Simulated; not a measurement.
# The stack of 1T-HfSSe under 1T-HfS2, upper layer turned by 180° between two gates, part 2 of 3

How do the bands of the stack of 1T-HfSSe under 1T-HfS2, upper layer turned by 180° follow a displacement field between two gates?

Plane-wave DFT, PBE-D3(BJ), built-in PAW.

So far. Step 2 (Relaxing the slab): The lattice constant a goes from 3.670 to 3.642 Å.

**3. Gated layer, displacement field 0**

The slab is cut off from its images along the normal. Two sheets of opposite charge stand for the gates, so the stack stays neutral in a displacement field; barriers ahead of the sheets keep electrons from leaking to them. The uncharged case sets the zero.

The cell differs from the one that the last finished run ended in (c 42.949 → 48.495 Å).

input.yaml

```yaml
crystal:
  lattice:
    - [3.6415191502, 0.0, 0.0]
    - [-1.8207595751, 3.1536480924, 0.0]
    - [0.0, 0.0, 48.495021788]
  atoms:
    - { symbol: Se, position: [0.6666666667, 0.3333333333, 0.4082893309] }
    - { symbol: Hf, position: [0.0, 0.0, 0.4422745382] }
    - { symbol: S, position: [0.3333333333, 0.6666666667, 0.4714112318] }
    - { symbol: S, position: [0.6666666667, 0.3333333333, 0.5322232665] }
    - { symbol: Hf, position: [0.3333333333, 0.6666666667, 0.5619334907] }
    - { symbol: S, position: [0.0, 0.0, 0.5917106691] }
  periodic: [true, true, false]
  symmetry: { detect: true }
kpoints:
  mp_grid: { grid: [24, 24, 1] }
  band_path:
    path: [[0, 0, 0], [0.5, 0, 0], [0.33333333, 0.33333333, 0], [0, 0, 0]]
    npoints: 16
hamiltonian:
  xc: pbe
  dispersion: d3bj
scf:
  occupations: { method: fermi_dirac, width: 0.02585 }
  convergence: { dr2_threshold: 1.0e-10 }
output:
  forces: true
  eigenvalues: true
  dos: { projected: true, e_range: [-3, 3], de: 0.01 }
  write_potential: true
  write_density: true
  volumetric_format: npy
  elf: true
external_charges:
  - { charge: 0, barrier: 10, axis: 3, height: 33.195, sigma: 0.25 }
  - { charge: 0, barrier: 10, axis: 3, height: 15.3, sigma: 0.25 }
```

On the command line:

```sh
$ dft run input.yaml --threads 4 --pin off --max-ram 6144MiB --backend cpu --events-out ev --progress --plain --runs-dir out
```

Numbers of over 12 decimals in the logs are rounded to 6 here.

Output:

```text
[...]
Crystal: 6 atoms, lattice volume = 556.920 Å³
Basis set: ecut = 420 eV, 10747 PW (Γ), exchange–correlation on 50×50×720 points (8 copies of the dense FFT grid, shifted against one another)
Bands: 52, of which v1, the nominal top of the filled ones, is band 43 counted from 1 (42 counted from 0)
Symmetry: 6 space group operations
[...]
k-points: 61 of 576 (time reversal used)
[...]
SCF iter   1: F=—  HF=-39628.722437 eV  |F-HF|=—  |Δ(HF+E_count)|=         —  Δρ=9.78e-4  dr2=5.59e-2  ethr=1.77e-3  ⟨swp⟩=14.5  Hψ=20842  notcnv=0  defer=53
[...]
SCF iter  14: F=-39628.718175 eV  HF=-39628.718175 eV  |F-HF|=2.91e-11  |Δ(HF+E_count)|=  4.95e-10  Δρ=4.95e-8  dr2=6.03e-11  ethr=1.00e-12  ⟨swp⟩=23.4  Hψ=27168  notcnv=0
SCF 1 converged in 14 iterations: F = -39628.718175 eV  dr2 = 6.03e-11
[...]
NSCF: frozen V_eff on 49 k-points
WARN: The output density's exchange-correlation potential varies sharply where the density is thin. Do not read a vacuum level from v_tot or v_xc, or from such a field of the output density. On a cell that repeats whose density bears no net charge and no dipole along the vacuum's axis use v_es (v_loc + v_h of the components); under efield.dipole_correction with no amplitude use v_es + v_field, which holds any externa [...]
SCF converged after 14 iterations
Free energy (F): -39628.718175 eV
[...]
Internal energy: -39628.718174 eV  (E = F + TS)
E sigma→0 (E₀):  -39628.718174 eV
Entropy (-TS):   -0.000001 eV (-0.000 meV/atom)
Fermi energy:    -5.393558 eV
[...]
--- Forces (eV/Å), atoms and charges each counted from 1 ---
  atom   1  Se     0.00000000     0.00000000    -0.00245199
  atom   2  Hf     0.00000000    -0.00000000     0.00334644
  atom   3  S      0.00000000    -0.00000000    -0.00106556
  atom   4  S      0.00000000    -0.00000000     0.00188898
  atom   5  Hf     0.00000000    -0.00000000    -0.00262274
  atom   6  S      0.00000000     0.00000000     0.00103605
  external charge   1     0.00000000     0.00000000     0.00017906
  external charge   2     0.00000000     0.00000000    -0.00030980
  max |Σ_I F_I| component, the external charges' with the atoms': 4.38e-7 eV/Å
--- Band table (eV; the first three rows and the last of 61) ---
  k-point 0: bands = [... 39 lower, -6.4183, -6.4183, -5.6315, -5.6315, -4.3353, -4.3353, -4.0563, -4.0563, ... 5 higher]
  k-point 1: bands = [... 39 lower, -6.5355, -6.4735, -5.8062, -5.6999, -4.3153, -4.2673, -4.0310, -3.9762, ... 5 higher]
  k-point 2: bands = [... 39 lower, -6.6164, -6.5677, -6.2014, -5.8678, -4.3071, -4.0867, -4.0371, -3.7754, ... 5 higher]
  k-point 60: bands = [... 39 lower, -8.2292, -7.9387, -7.8318, -7.8139, -3.6176, -3.2664, -2.8492, -2.7608, ... 5 higher]
```

Run time: 60 s. Hardware: 4 threads of AMD EPYC 9R45, shared host; peak memory 2 GiB.

This step gave:

```yaml
gap_along_the_path: 0.5101 eV
smallest_direct_gap_along_the_path: 1.296 eV
gap_the_smaller_of_path_and_mesh: 0.5101 eV
potential_beyond_the_upper_barrier_and_gate_less_the_barrier_from_the_fermi_level: 5.386 eV
```

Running mean over a fixed 2.6 Å (it still follows the layers) of the planar mean; beyond a gate it holds the 10 eV model barrier. Electron's electrostatic potential energy less the Fermi level against z:

```
z (Å)  electron's electrostatic potential energy less the Fermi level (eV)
    4                                                                 15.4
    5                                                                 15.4
    6                                                                 15.4
    7                                                                 15.4
    8                                                                 15.4
    9                                                                 15.4
   10                                                                 15.4
   11                                                                 15.4
   12                                                                 15.4
   13                                                                 15.4
   14                                                                 15.1
   15                                                                 11.6
   16                                                                 7.67
   17                                                                 5.36
   18                                                                 4.25
   19                                                                 1.01
   20                                                                -3.58
   21                                                                -7.10
   22                                                                -7.76
   23                                                                -3.30
   24                                                                0.893
   25                                                              -0.0551
   26                                                                -5.15
   27                                                                -8.23
   28                                                                -7.49
   29                                                                -2.20
   30                                                                 2.59
   31                                                                 5.19
   32                                                                 5.96
   33                                                                 9.62
   34                                                                 13.5
   35                                                                 15.4
   36                                                                 15.4
   37                                                                 15.4
   38                                                                 15.4
   39                                                                 15.4
   40                                                                 15.4
   41                                                                 15.4
   42                                                                 15.4
   43                                                                 15.4
   44                                                                 15.4
```

The density of states has structure finer than the step of the table below, so its rows give means over 0.2 eV, whole bins alone (the curve runs from -3 to 2.26 eV). Peaks (eV: height): -2.95: 16.1, -2.73: 11.5, -2.64: 5.29, -2.29: 9.20, -1.92: 9.16, -1.50: 9.03, 1.36: 5.35.

The density of states by energy, zero at the Fermi level of the run, which the smearing sets inside the gap; means over each step:

energy (eV), density of states (states/eV a cell) and a bar:
```
     -2.8        5.5 ##########################
     -2.6        3.6 #################
     -2.4        4.3 ####################
     -2.2        6.3 ##############################
     -2.0        6.0 ############################
     -1.8        5.0 ########################
     -1.6        5.1 ########################
     -1.4        4.4 #####################
     -1.2        2.7 #############
     -1.0        1.9 #########
     -0.8        0.6 ###
     -0.6        0.4 ##
     -0.4        0.3 #
     -0.2        0.0 
      0.0        0.0 
      0.2        0.1 
      0.4        1.6 ########
      0.6        2.3 ###########
      0.8        2.5 ############
      1.0        3.2 ###############
      1.2        3.9 ##################
      1.4        4.1 ###################
      1.6        2.9 ##############
      1.8        2.5 ############
      2.0        2.8 #############
```

Projected DOS per atom over height of the atomic layer and energy from the Fermi level. Layers: Se Hf S S Hf S from below.

Ten even steps from '_' (0.00 states/eV) to '@' (1.94 states/eV), each cell a mean:
```
..++____++..
__++____==__
__==____++__
..%%____**__
__**____@@..
__==____**__
__==____++__
__--____==__
________..__
____________
____________
____________
..__________
--__..______
++..--..__..
@@..====__==
%%..--==__==
@@..==++..++
**..::@@..@@
==..::++..**
**::--==..--
****@@**--++
```
Columns: height of the atomic layer (Å) from 19.8 to 28.7 (not evenly spaced); rows upwards: energy from the Fermi level (eV) from -2.98 to 2.27.

The electronic bands at the labelled points (eV, zero at the Fermi level of the run, which the smearing sets inside the gap):

```
  point  band 40  band 41  band 42  band 43  band 44  band 45  band 46  band 47
      Γ    -1.02    -1.02    -0.24    -0.24     1.06     1.06     1.34     1.34
halfway    -1.91    -1.54    -1.22    -1.19     0.68     0.84     2.32     2.61
      M    -2.30    -2.08    -1.92    -1.37     0.27     0.38     3.10     3.15
halfway    -2.83    -2.50    -2.28    -2.02     1.10     1.29     2.84     2.93
      K    -2.84    -2.55    -2.44    -2.42     1.78     2.13     2.54     2.63
halfway    -2.56    -1.92    -1.56    -1.27     1.39     1.52     1.65     1.99
      Γ    -1.02    -1.02    -0.24    -0.24     1.06     1.06     1.34     1.34
```

ELF in the ca plane at fractional y = 0.000, with atoms of Hf and S within 0.2 Å of it. It is the smooth field of the valence electrons, not physical close to the nuclei.

Ten even steps from '0' (0.00) to '9' (0.84), each cell a mean:
```
00000000000000000001115999820000000000014796
00000000000000000123322688412310000122212699
00000000000000002457762222246641003566411269
00000000000000024688886212589873016898521124
00000000000000135788887424789973027999521101
00000000000000125788887323689973016999521112
00000000000000013578874111368762014787411137
00000000000000001245532455324431001344211489
00000000000000000012214899611110000011113798
00000000000000000001006999820000000000014895
```
Columns run along c (16.0 Å, from fractional 0.26 to 0.59 of the cell), rows up along a (3.6 Å). Atoms in or near the plane, at fractional coordinates: Hf at (0.44, 0.00).

Electrostatic potential energy in the ca plane at fractional y = 0.000, with atoms of Hf and S within 0.2 Å of it. With pseudopotentials it is smooth inside the atoms' cores, unlike the true potential.

Values in eV, 6 rows by 16 columns, each cell a mean:
```
 10  10   8   0   0   0  -1  -6 -35 -35  -6  -1  -1  -2  -4 -21
 10  10   8   0   0   0  -2  -5 -16 -16  -5  -1  -1  -4  -8  -9
 10  10   8   0   0   0  -3  -8  -5  -6  -6  -2  -2  -8 -14 -10
 10  10   8   0   0   0  -3  -7  -7  -7  -6  -1  -2  -7 -12  -9
 10  10   8   0   0   0  -1  -5 -23 -23  -5  -1  -1  -3  -6 -12
 10  10   8   0   0   0  -1  -7 -37 -37  -7  -1  -1  -2  -3 -24
```
Columns run along c (16.0 Å, from fractional 0.26 to 0.59 of the cell; values clipped at the 3rd and 97th percentile), rows up along a (3.6 Å). Atoms in or near the plane, at fractional coordinates: Hf at (0.44, 0.00).

Valence density in the ca plane at fractional y = 0.000, with atoms of Hf and S within 0.2 Å of it. It is the smooth field of the valence electrons, not physical close to the nuclei.

Ten steps, logarithmic in the rise over the least value, from '0' (0 e/Å³) to '9' (30 e/Å³), each cell a mean:
```
00000000000000000000014798620000000000000123
00000000000000000000012566310000000000000123
00000000000000000001111222111000000011101112
00000000000000000011111111111100000111111111
00000000000000000011111101111110000112111110
00000000000000000011111101111110000111111110
00000000000000000001111111111100000011111111
00000000000000000000111344211000000000000122
00000000000000000000013687510000000000000123
00000000000000000000014899620000000000000123
```
Columns run along c (16.0 Å, from fractional 0.26 to 0.59 of the cell), rows up along a (3.6 Å). Atoms in or near the plane, at fractional coordinates: Hf at (0.44, 0.00).

The gap, the smaller of path and mesh, is 0.510 eV.

**4. Gated layer, displacement field 0.905 V/nm**

Edit input.yaml of step 3 so:

```diff
@@ -28,3 +28,2 @@
   eigenvalues: true
-  dos: { projected: true, e_range: [-3, 3], de: 0.01 }
   write_potential: true
@@ -32,5 +31,6 @@
   volumetric_format: npy
-  elf: true
 external_charges:
   - { charge: 0, barrier: 10, axis: 3, height: 33.195, sigma: 0.25 }
+  - { charge: -0.005742, axis: 3, height: 34.695, sigma: 0.5 }
   - { charge: 0, barrier: 10, axis: 3, height: 15.3, sigma: 0.25 }
+  - { charge: 0.005742, axis: 3, height: 13.8, sigma: 0.5 }
```

Output:

```text
[...]
Crystal: 6 atoms, lattice volume = 556.920 Å³
Basis set: ecut = 420 eV, 10747 PW (Γ), exchange–correlation on 50×50×720 points (8 copies of the dense FFT grid, shifted against one another)
Bands: 52, of which v1, the nominal top of the filled ones, is band 43 counted from 1 (42 counted from 0)
Symmetry: 6 space group operations
[...]
k-points: 61 of 576 (time reversal used)
[...]
SCF iter   1: F=—  HF=-39630.313142 eV  |F-HF|=—  |Δ(HF+E_count)|=         —  Δρ=2.52e-2  dr2=5.56e0  ethr=3.10e-3  ⟨swp⟩=14.1  Hψ=20320  notcnv=0  defer=2
[...]
SCF iter  16: F=-39628.715502 eV  HF=-39628.715502 eV  |F-HF|=1.16e-10  |Δ(HF+E_count)|=  5.09e-11  Δρ=4.95e-8  dr2=3.06e-11  ethr=1.00e-12  ⟨swp⟩=26.0  Hψ=29171  notcnv=0
SCF 1 converged in 16 iterations: F = -39628.715502 eV  dr2 = 3.06e-11
[...]
SCF converged after 16 iterations
Free energy (F): -39628.715502 eV
[...]
Internal energy: -39628.715502 eV  (E = F + TS)
E sigma→0 (E₀):  -39628.715502 eV
Entropy (-TS):   -0.000000 eV (-0.000 meV/atom)
Fermi energy:    -5.413604 eV
[...]
--- Forces (eV/Å), atoms and charges each counted from 1 ---
  atom   1  Se     0.00000000     0.00000000    -0.01506575
  atom   2  Hf     0.00000000    -0.00000000     0.03193931
  atom   3  S     -0.00000000    -0.00000000    -0.01711311
  atom   4  S      0.00000000    -0.00000000    -0.01605301
  atom   5  Hf    -0.00000000    -0.00000000     0.03373257
  atom   6  S      0.00000000     0.00000000    -0.01725676
  external charge   1     0.00000000     0.00000000     0.00016037
  external charge   2     0.00000000     0.00000000    -0.00025977
  external charge   3     0.00000000     0.00000000    -0.00034540
  external charge   4     0.00000000     0.00000000     0.00025973
  max |Σ_I F_I| component, the external charges' with the atoms': 1.82e-6 eV/Å
--- Band table (eV; the first three rows and the last of 61) ---
  k-point 0: bands = [... 39 lower, -6.3737, -6.3737, -5.6918, -5.6918, -4.2909, -4.2909, -4.1136, -4.1136, ... 5 higher]
  k-point 1: bands = [... 39 lower, -6.5011, -6.4289, -5.8664, -5.7602, -4.2711, -4.2230, -4.0883, -4.0335, ... 5 higher]
  k-point 2: bands = [... 39 lower, -6.5869, -6.5719, -6.2586, -5.9280, -4.2636, -4.0938, -4.0424, -3.8328, ... 5 higher]
  k-point 60: bands = [... 39 lower, -8.1837, -7.9947, -7.8992, -7.8173, -3.5743, -3.3210, -2.8626, -2.7164, ... 5 higher]
```

Wall time 63 s (4 threads); peak memory 1.8 GiB.

This step gave:

| Property | Result |
| --- | --- |
| gap along the path | 0.5948 eV |
| smallest direct gap along the path | 1.401 eV |
| gap, the smaller of path and mesh | 0.5948 eV |
| potential beyond the upper barrier and gate, less the barrier, from the Fermi level | 5.912 eV |

Electronic bands along the path, in eV, zero at the Fermi level of the run, which the smearing sets inside the gap:

```
  point  band 40  band 41  band 42  band 43  band 44  band 45  band 46  band 47
      Γ    -0.96    -0.96    -0.28    -0.28     1.12     1.12     1.30     1.30
halfway    -1.85    -1.50    -1.24    -1.23     0.73     0.81     2.39     2.58
      M    -2.24    -2.01    -1.95    -1.42     0.32     0.36     3.17     3.22
halfway    -2.79    -2.51    -2.24    -2.06     1.16     1.25     2.91     2.99
      K    -2.77    -2.58    -2.49    -2.40     1.84     2.09     2.55     2.70
halfway    -2.50    -1.96    -1.49    -1.31     1.43     1.50     1.70     1.97
      Γ    -0.96    -0.96    -0.28    -0.28     1.12     1.12     1.30     1.30
```

The gap, the smaller of path and mesh, is 0.595 eV.

**5. Gated layer, displacement field 1.81 V/nm**

Edit input.yaml of step 4 so:

```diff
@@ -33,4 +33,4 @@
   - { charge: 0, barrier: 10, axis: 3, height: 33.195, sigma: 0.25 }
-  - { charge: -0.005742, axis: 3, height: 34.695, sigma: 0.5 }
+  - { charge: -0.011484, axis: 3, height: 34.695, sigma: 0.5 }
   - { charge: 0, barrier: 10, axis: 3, height: 15.3, sigma: 0.25 }
-  - { charge: 0.005742, axis: 3, height: 13.8, sigma: 0.5 }
+  - { charge: 0.011484, axis: 3, height: 13.8, sigma: 0.5 }
```

Output:

```text
[...]
Crystal: 6 atoms, lattice volume = 556.920 Å³
Basis set: ecut = 420 eV, 10747 PW (Γ), exchange–correlation on 50×50×720 points (8 copies of the dense FFT grid, shifted against one another)
Bands: 52, of which v1, the nominal top of the filled ones, is band 43 counted from 1 (42 counted from 0)
Symmetry: 6 space group operations
[...]
k-points: 61 of 576 (time reversal used)
[...]
--- Band table (eV; the first three rows and the last of 61) ---
  k-point 0: bands = [... 39 lower, -6.3300, -6.3300, -5.7529, -5.7529, -4.2478, -4.2478, -4.1715, -4.1715, ... 5 higher]
  k-point 1: bands = [... 39 lower, -6.4617, -6.3854, -5.9274, -5.8212, -4.2285, -4.1802, -4.1457, -4.0912, ... 5 higher]
  k-point 2: bands = [... 39 lower, -6.5998, -6.5284, -6.3150, -5.9890, -4.2234, -4.1489, -3.9997, -3.8905, ... 5 higher]
  k-point 60: bands = [... 39 lower, -8.1410, -8.0420, -7.9655, -7.8148, -3.5322, -3.3769, -2.9028, -2.6758, ... 5 higher]
[key lines of the parts left out:]
SCF converged after 16 iterations
Free energy (F): -39628.707304 eV
Fermi energy:    -5.462530 eV
```

The job ended after 67 s (4 threads; peak memory 1.8 GiB).

The gap, the smaller of path and mesh, is 0.613 eV.

(Continued in part 3 of 3.)

[Logs are printed without paths, hosts, clocks, repeated set-up lines and the standing remarks that a program may print on its own settings, such as how far it seeks lower states.]

[Hosts, paths, dates, database ids (printed as entryN), source tags and the programs' standing remarks are cut or masked in the printed files.]

[Maps of the electrostatic potential energy from the program leave out the sawtooth potential of an applied field or a dipole correction, so their vacuum need not be flat; planar profiles and work functions include it.]
